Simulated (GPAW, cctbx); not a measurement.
# Zn3HgTe4: the scripts behind a bonding study

Short scripts, each with its output. The cell is our own: ordered zincblende alloy in the eight-atom cube, 1 of 4 Zn sites given to Hg.

### 1. Relax the structure

```text
cell
1.0
     6.307500000    0.000000000    0.000000000
     0.000000000    6.307500000    0.000000000
     0.000000000    0.000000000    6.307500000
Hg Te Zn
1 4 3
Direct
0.000000000 0.000000000 0.000000000
0.250000000 0.250000000 0.250000000
0.250000000 0.750000000 0.750000000
0.750000000 0.250000000 0.750000000
0.750000000 0.750000000 0.250000000
0.000000000 0.500000000 0.500000000
0.500000000 0.000000000 0.500000000
0.500000000 0.500000000 0.000000000
```

```python
from ase.constraints import FixSymmetry
from ase.filters import FrechetCellFilter
from ase.io import read, write
from ase.optimize import BFGS
from ase.parallel import parprint
from gpaw import GPAW, PW, FermiDirac

atoms = read("start.vasp")
atoms.set_constraint(FixSymmetry(atoms))
atoms.calc = GPAW(mode=PW(650), xc="PBE", kpts={"size": (3, 3, 3), "gamma": True},
                 occupations=FermiDirac(0.02), maxiter=160, symmetry={"tolerance": 1e-5}, txt="relax.txt")
BFGS(FrechetCellFilter(atoms), maxstep=0.15).run(fmax=0.02, steps=60)
parprint("cell  %.4f %.4f %.4f  %.2f %.2f %.2f" % tuple(atoms.cell.cellpar()))
parprint("volume %.3f A^3, largest force %.3f eV/A, largest stress %.2f GPa" % (atoms.get_volume(), abs(atoms.get_forces()).max(), 160.218 * abs(atoms.get_stress()).max()))
atoms.set_constraint()
write("relaxed.vasp", atoms, direct=True)
```

```console
$ OMP_NUM_THREADS=1 mpirun -n 4 gpaw python run.py > gpaw.log
```

```text
      Step        Energy          fmax
BFGS:    0      -20.178319        1.071549
BFGS:    1      -20.239004        0.911356
BFGS:    2      -20.411052        0.102995
BFGS:    3      -20.413826        0.073458
BFGS:    4      -20.414126        0.070067
BFGS:    5      -20.414812        0.056523
BFGS:    6      -20.415682        0.040044
BFGS:    7      -20.416333        0.027104
BFGS:    8      -20.416490        0.007500
cell  6.2867 6.2867 6.2867  90.00 90.00 90.00
volume 248.467 A^3, largest force 0.004 eV/A, largest stress 0.01 GPa
```

Time: 3.9 min on 4 cores of Arm Neoverse N1 (shared host), peak memory 1.6 GiB.

### 2. Build the all-electron density and subtract free atoms

```text
cell
1.0
     6.286703910    0.000000000    0.000000000
     0.000000000    6.286703910    0.000000000
     0.000000000    0.000000000    6.286703910
Hg Te Zn
1 4 3
Direct
0.000000000 0.000000000 0.000000000
0.260646420 0.260646420 0.260646420
0.260646420 0.739353580 0.739353580
0.739353580 0.260646420 0.739353580
0.739353580 0.739353580 0.260646420
0.000000000 0.500000000 0.500000000
0.500000000 0.000000000 0.500000000
0.500000000 0.500000000 0.000000000
```

```python
import numpy as np
from ase.io import read
from ase.units import Bohr
from gpaw import GPAW, PW, FermiDirac
from gpaw.calculator import GPAW as OldGPAW
from gpaw.mpi import serial_comm, world
from scipy.special import erfc
from scipy.spatial import cKDTree

atoms = read("cell.vasp")
atoms.calc = GPAW(mode=PW(600), xc="PBE", kpts={"size": (4, 4, 4), "gamma": True},
                 occupations=FermiDirac(0.02), maxiter=160, symmetry={"tolerance": 1e-5}, txt="scf.txt")
atoms.get_potential_energy()
rho = atoms.calc.get_all_electron_density(gridrefinement=2)
moments = atoms.get_magnetic_moments() if atoms.calc.get_number_of_spins() == 2 else np.zeros(len(atoms))
total = atoms.get_magnetic_moment() if moments.any() else 0.0
if world.rank == 0:
    free = OldGPAW(mode=PW(600), xc="PBE", txt=None, communicator=serial_comm)
    neutral = atoms.copy()
    neutral.set_initial_magnetic_moments(None)
    free.initialize(neutral)
    free.set_positions(neutral)
    drho = rho - free.get_all_electron_density(gridrefinement=2)
    # GPAW starts from confined atoms: exchange their smooth part for that of the datasets' free atoms
    h = np.stack(np.meshgrid(*[np.fft.fftfreq(n, 1 / n) for n in drho.shape], indexing="ij"), -1)
    gabs = np.linalg.norm(h @ atoms.cell.reciprocal(), axis=-1)
    tails = np.fft.fftn(free.get_pseudo_density(gridrefinement=2))
    g, form, v0 = np.linspace(0, gabs.max(), 1500), {}, 0
    for e in set(atoms.symbols):
        idx = atoms.symbols.search(e)
        d = free.setups[idx[0]].data
        r, w = d.rgd.r_g * Bohr, d.rgd.r_g**2 * d.rgd.dr_g
        j0 = np.sinc(2 * g[:, None] * r)
        smooth = sum(f * p**2 for f, p in zip(d.f_j, d.phit_jg)) + np.sqrt(4 * np.pi) * d.nct_g
        full = sum(f * p**2 for f, p in zip(d.f_j, d.phi_jg)) + np.sqrt(4 * np.pi) * d.nc_g
        phase = sum(np.exp(-2j * np.pi * h @ s) for s in atoms.get_scaled_positions()[idx])
        tails -= np.interp(gabs, g, j0 @ (smooth * w)) * phase * drho.size / atoms.get_volume()
        form[e] = j0 @ (full * w)
        v0 += 2 * np.pi / 3 * 14.3996 * (full * w * r**2).sum() * len(idx)  # V A^3
    tails *= 0.5 * erfc((gabs - 1.8) / 0.25)  # the tails differ at long wavelengths alone
    drho += np.fft.ifftn(tails).real  # crystal minus superposed spherical free atoms
    np.save("drho.npy", drho)
    dv = atoms.get_volume() / drho.size
    print("grid", drho.shape, " electrons %.3f" % (rho.sum() * dv), " moved by bonding %.3f e" % (abs(drho).sum() * dv / 2))
    pts = np.indices(drho.shape).reshape(3, -1).T / drho.shape @ atoms.cell
    shifts = (np.indices((3, 3, 3)).reshape(3, -1).T - 1) @ atoms.cell
    images = (atoms.positions[None] + shifts[:, None]).reshape(-1, 3)
    dist, idx = cKDTree(images).query(pts, k=4)
    out = drho.ravel()[dist[:, 0] > 0.5]
    print("deformation density beyond 0.5 A of the nuclei: max %.3f, min %.3f e/A^3" % (out.max(), out.min()))
    tie = dist < dist[:, :1] + 1e-4
    q = -np.bincount((idx % len(atoms))[tie], (drho.ravel()[:, None] / tie.sum(1, keepdims=True) * tie)[tie], len(atoms)) * dv
    print("atom        x       y       z   Voronoi charge  moment")
    for a, s, c, m in zip(atoms, atoms.get_scaled_positions(), q, moments):
        print("%-2s%-3d %7.4f %7.4f %7.4f %10.3f %10.2f" % (a.symbol, a.index + 1, *s, c, m))
    np.savez("free.npz", g=g, **form)
    print("mean inner potential of superposed free atoms %.3f V" % (v0 / atoms.get_volume()))
    print("total magnetic moment %.3f muB" % total)
```

```console
$ OMP_NUM_THREADS=1 mpirun -n 4 gpaw python run.py > gpaw.log
```

```text
grid (72, 72, 72)  electrons 378.000  moved by bonding 1.504 e
deformation density beyond 0.5 A of the nuclei: max 0.125, min -0.063 e/A^3
atom        x       y       z   Voronoi charge  moment
Hg1    0.0000  0.0000  0.0000      0.174       0.00
Te2    0.2606  0.2606  0.2606     -0.150       0.00
Te3    0.2606  0.7394  0.7394     -0.150       0.00
Te4    0.7394  0.2606  0.7394     -0.150       0.00
Te5    0.7394  0.7394  0.2606     -0.150       0.00
Zn6    0.0000  0.5000  0.5000      0.143       0.00
Zn7    0.5000  0.0000  0.5000      0.143       0.00
Zn8    0.5000  0.5000  0.0000      0.143       0.00
mean inner potential of superposed free atoms 13.908 V
total magnetic moment 0.000 muB
```

Time: 70 s.

### 3. Fourier-transform the difference

```python
from cctbx import adptbx, crystal, miller, xray
from cctbx.eltbx import tiny_pse
import numpy as np

cs = crystal.symmetry(unit_cell=(6.2867, 6.2867, 6.2867, 90, 90, 90), space_group_symbol='Hall: P -4 2 3')  # P-43m
atoms = [  # label, site, U (iso, or U11 U22 U33 U12 U13 U23 in A^2), occupancy
    ("Hg1", (0, 0, 0), 0.0000, 1),
    ("Te1", (0.26065, 0.26065, 0.26065), 0.0000, 1),
    ("Zn1", (0, 0.5, 0.5), 0.0000, 1),
]
xs = xray.structure(crystal_symmetry=cs)
for label, site, u, occ in atoms:
    u = adptbx.u_cif_as_u_star(cs.unit_cell(), u) if isinstance(u, tuple) else u
    xs.add_scatterer(xray.scatterer(label, site=site, u=u, occupancy=occ))
xs.scattering_type_registry(table="wk1995")
drho = np.load("drho.npy")
T = np.array([[1, 0, 0], [0, 1, 0], [0, 0, 1]])  # conventional axes in terms of the primitive ones
dF = np.fft.ifftn(drho) * 248.46717  # electrons a conventional cell, indexed by primitive hkl
ms = miller.build_set(cs, anomalous_flag=False, d_min=0.9).sort("resolution")
iam = ms.structure_factors_from_scatterers(xs, algorithm="direct").f_calc()
p1 = xs.expand_to_p1()
z = np.array([tiny_pse.table(sc.scattering_type).atomic_number() for sc in p1.scatterers()])
x = np.array(p1.sites_frac())
free = np.load("free.npz")
print("static structure factors of the conventional cell: F in electrons, V (Mott-Bethe) in volts")
print("   h  k  l      d  |F| table  |F| free   |F| DFT   change   |V| free  |V| DFT  change %")
for h, d, table in list(zip(ms.indices(), ms.d_spacings().data(), iam.data()))[:26]:
    df = dF[tuple(np.rint(np.linalg.solve(T, h)).astype(int))]
    phase = np.exp(2j * np.pi * x @ h)
    f = sum(np.interp(1 / d, free["g"], free[sc.scattering_type]) * p for sc, p in zip(p1.scatterers(), phase))
    fz = (z * phase).sum()
    c = 14.3996 * d * d / (np.pi * cs.unit_cell().volume())
    v0, v1 = abs(fz - f) * c, abs(fz - f - df) * c
    print("%4d%3d%3d %7.4f %9.3f %9.3f %9.3f %8.3f %9.3f %8.3f %8s" % (h + (d, abs(table), abs(f), abs(f + df), abs(f + df) - abs(f), v0, v1, "%.1f" % (100 * (v1 / v0 - 1)) if v0 > 0.02 else "-")))
```

```console
$ python run.py
```

```text
static structure factors of the conventional cell: F in electrons, V (Mott-Bethe) in volts
   h  k  l      d  |F| table  |F| free   |F| DFT   change   |V| free  |V| DFT  change %
   0  1  0  6.2867    35.565    35.523    35.470   -0.053     0.415    0.453      9.3
   0  1  1  4.4454    48.508    48.464    48.441   -0.023     0.899    0.907      0.9
   1  1  1  3.6296   237.256   237.337   237.513    0.176     7.368    7.316     -0.7
   0  2  0  3.1434    26.612    26.795    27.306    0.511     1.703    1.610     -5.5
   0  2  1  2.8115    56.206    56.248    56.256    0.008     1.099    1.098     -0.1
   1  2  1  2.5665    48.671    48.728    48.717   -0.011     0.953    0.953      0.0
   0  2  2  2.2227   293.797   293.545   293.128   -0.417     7.359    7.397      0.5
   1  2  2  2.0956    31.808    31.887    31.946    0.060     0.378    0.373     -1.2
   0  3  0  2.0956    73.400    73.502    73.495   -0.007     1.456    1.457      0.0
   0  3  1  1.9880    39.399    39.481    39.550    0.069     0.565    0.560     -0.9
   1  3  1  1.8955   196.453   196.187   195.758   -0.429     4.557    4.585      0.6
   2  2  2  1.8148    18.574    19.103    19.022   -0.081     0.812    0.819      0.8
   0  3  2  1.7436    10.945    11.005    11.051    0.046     0.118    0.121      2.2
   1  3  2  1.6802    45.578    45.632    45.673    0.041     0.725    0.723     -0.2
   0  4  0  1.5717   254.910   254.422   254.268   -0.154     5.294    5.301      0.1
   2  3  2  1.5247    65.648    65.684    65.729    0.045     1.078    1.076     -0.2
   0  4  1  1.5247    29.458    29.500    29.542    0.042     0.304    0.302     -0.6
   1  4  1  1.4818    52.876    52.897    52.922    0.025     0.904    0.904     -0.1
   0  3  3  1.4818    43.512    43.547    43.564    0.017     0.596    0.596     -0.1
   1  3  3  1.4423   172.570   172.269   172.506    0.238     3.429    3.420     -0.3
   0  4  2  1.4057    14.957    15.313    15.201   -0.112     0.492    0.496      0.8
   1  4  2  1.3719    45.781    45.808    45.821    0.013     0.622    0.622     -0.1
   2  3  3  1.3403    35.813    35.838    35.847    0.009     0.470    0.469     -0.1
   2  4  2  1.2833   228.011   227.688   227.902    0.215     4.233    4.226     -0.2
   0  4  3  1.2573    60.252    60.278    60.290    0.013     0.867    0.866     -0.0
   0  5  0  1.2573     5.419     5.378     5.372   -0.006     0.377    0.377      0.0
```

Time: 0.47 s on 1 core of Arm Neoverse N1 (shared host), peak memory 0.09 GiB.

[Outputs are excerpts: Python notices, other lines and further rows are left out; steps that failed or that the build refused (PBEsol, TPSS) are not shown.]

[Logs are printed without paths, hosts, clocks, repeated set-up lines and the standing remarks that a program may print on its own settings, such as how far it seeks lower states.]
